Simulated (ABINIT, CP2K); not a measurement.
A CP2K input for a self-consistent single point of CdPbF₆ (P1, 8 atoms in the cell) (DFT LDA (Pade form), GPW, DZVP-MOLOPT-SR-GTH basis, GTH-PADE potentials (GTH_POTENTIALS)):

```
&GLOBAL
  PROJECT bulk
  RUN_TYPE ENERGY_FORCE
  PRINT_LEVEL MEDIUM
&END GLOBAL
&FORCE_EVAL
  METHOD Quickstep
  STRESS_TENSOR ANALYTICAL
  &DFT
    BASIS_SET_FILE_NAME BASIS_MOLOPT
    POTENTIAL_FILE_NAME GTH_POTENTIALS
    &QS
      METHOD GPW
      EPS_DEFAULT 1E-10
    &END QS
    &MGRID
      CUTOFF 550
      REL_CUTOFF 50
      NGRIDS 5
    &END MGRID
    &SCF
      SCF_GUESS ATOMIC
      EPS_SCF 1E-6
      MAX_SCF 100
      ADDED_MOS 10
      &DIAGONALIZATION
        ALGORITHM STANDARD
      &END DIAGONALIZATION
      &MIXING
        METHOD BROYDEN_MIXING
        ALPHA 0.3
        NBUFFER 8
      &END MIXING
      &SMEAR ON
        METHOD FERMI_DIRAC
        ELECTRONIC_TEMPERATURE [K] 116.05
      &END SMEAR
    &END SCF
    &KPOINTS
      SCHEME MONKHORST-PACK 3 3 3
    &END KPOINTS
    &XC
      &XC_FUNCTIONAL PADE
      &END XC_FUNCTIONAL
    &END XC
    &PRINT
      &MO
        EIGENVALUES T
        OCCUPATION_NUMBERS T
        NDIGITS 8
        FILENAME mo
        &EACH
          QS_SCF 0
        &END EACH
        ADD_LAST NUMERIC
      &END MO
      &MULLIKEN ON
      &END MULLIKEN
    &END PRINT
  &END DFT
  &SUBSYS
    &CELL
      A 5.95420300 0.00000000 0.00000000
      B 3.60612300 4.73797500 0.00000000
      C 3.60612300 1.78714900 4.38799500
      PERIODIC XYZ
    &END CELL
    &COORD
      SCALED
      Cd       0.50874700     0.50116500     0.49610900
      Pb       0.00110300    -0.00199900     0.00216000
      F        0.23729900     0.60887300     0.91307200
      F        0.75485900     0.39240400     0.08758100
      F        0.91459800     0.24162900     0.60507500
      F        0.07982500     0.75803700     0.40343900
      F        0.60307700     0.91667100     0.23472200
      F        0.40049300     0.08322000     0.75784100
    &END COORD
    &KIND Cd
      BASIS_SET DZVP-MOLOPT-SR-GTH
      POTENTIAL GTH-PADE-q12
    &END KIND
    &KIND Pb
      BASIS_SET DZVP-MOLOPT-SR-GTH
      POTENTIAL GTH-PADE-q4
    &END KIND
    &KIND F
      BASIS_SET DZVP-MOLOPT-SR-GTH
      POTENTIAL GTH-PADE-q7
    &END KIND
  &END SUBSYS
  &PRINT
    &FORCES ON
    &END FORCES
    &STRESS_TENSOR ON
    &END STRESS_TENSOR
  &END PRINT
&END FORCE_EVAL
```

Question: Write the same calculation as an input for ABINIT.

Answer: This is the input that was run; spellings and numerical settings could be chosen otherwise.

```
# CdPbF6, JTH v2.0 LDA PAW
pp_dirpath "./"
pseudos "Cd.LDA_PW-JTH.xml, Pb.LDA_PW-JTH.xml, F.LDA_PW-JTH.xml"
acell 3*1.0
rprim
         4.9963413872    2.8846385833    9.6601608963
        -4.9963413872    2.8846385833    9.6601608963
         0.0000000000   -5.7692771667    9.6601608963
natom 8
ntypat 3
znucl 48 82 9
typat 1 2 3 3 3 3 3 3
xred
         0.5087470000    0.5011650000    0.4961090000
         0.0011030000    0.9980010000    0.0021600000
         0.2372990000    0.6088730000    0.9130720000
         0.7548590000    0.3924040000    0.0875810000
         0.9145980000    0.2416290000    0.6050750000
         0.0798250000    0.7580370000    0.4034390000
         0.6030770000    0.9166710000    0.2347220000
         0.4004930000    0.0832200000    0.7578410000
ecut 24 Ha
pawecutdg 48 Ha
pawxcdev 0
ixc 7
occopt 3
tsmear 0.00036749
nband 43
kptopt 1
ngkpt 3 3 3
nshiftk 1
shiftk 0 0 0
nstep 50
tolvrs 1.0e-10
prtwf 0
prtden 0
enunit 2
```

Basis settings and potentials, where a program has them, do not carry over. This input uses DFT, LDA (PW92), plane waves, PAW (JTH v2.0 LDA PAW). LDA parametrisations can differ slightly between programs.

The starting cell comes from a database of computed structures (which also holds hypothetical and non-ambient phases and stackings), without a prior relaxation at this level. Its atoms were displaced at random from the sites of space group no. 148.
